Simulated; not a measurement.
Band structure of a (111) slab of V (cut from a parent of space group no. 229; 6 atoms in the cell).

```
CELL_PARAMETERS angstrom
      4.21775     0.00000     0.00000
      2.10887     3.65268     0.00000
      0.00000     0.00000    20.30470
ATOMIC_POSITIONS crystal
  V  0.75115 0.73713 0.43277
  V  0.41118 0.41561 0.39125
  V  0.39526 0.43179 0.52263
  V  0.09137 0.08589 0.47860
  V  0.09750 0.07738 0.60928
  V  0.75354 0.75221 0.56547
```

Method: PBE (plane waves, PAW).

Settings: kpoints.mp_grid.grid = 5 5 1; hamiltonian.xc = pbe; hamiltonian.pseudopotentials = {kind: paw} (the program's default PAW files); scf.occupations.method = cold; scf.occupations.width = 0.0073 Ry; kpoints.band_path.path = [[0.0, 0.0, 0.0], [0.0, -0.5, 0.0], [0.33333333, -0.33333333, 0.0], [0.0, 0.0, 0.0]]; kpoints.band_path.npoints = 16.

The starting cell comes from a database of computed structures (which also holds hypothetical and non-ambient phases and stackings), without a prior relaxation at this level. The slab is cut from that crystal, and its faces are unrelaxed. Its atoms were displaced at random. Spin polarisation is off.

Levels in eV from the Fermi level, bands 36 to 43:
```
point     36     37     38     39     40     41    42    43
-----  -----  -----  -----  -----  -----  -----  ----  ----
Γ      -0.68  -0.57  -0.28  -0.25  -0.14  -0.13  0.21  0.22
M      -0.62  -0.45  -0.25   0.02   0.15   0.29  0.53  0.63
K      -0.42  -0.29  -0.08  -0.01   0.09   0.22  0.29  0.98
```

Bands cross the Fermi level along this path, so the cell is metallic at this level.

Keys are those of the program.
